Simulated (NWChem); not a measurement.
```
                  SMILES   formula  geometry optimised at
-  ---------------------  --------  ---------------------
A         [CH3][Mg][SeH]   CH4MgSe          PBE0/def2-SVP
B    [CH3][In]([SH])[SH]   CH5InS2          PBE0/def2-SVP
C  [SiH3][In]([F])[SiH3]  InSi2H6F          PBE0/def2-SVP
D    [CH3][In]([OH])[Br]  CH4BrInO          PBE0/def2-SVP
```

Question: Rank by dipole moment, lowest first, as NWChem gives it at BLYP/def2-SVP; def2 core potentials past Kr. Flexible species stand in one conformer each, which need not be the lowest.

Answer: A (1.43 D), D (1.91 D), B (2.20 D), C (2.61 D)
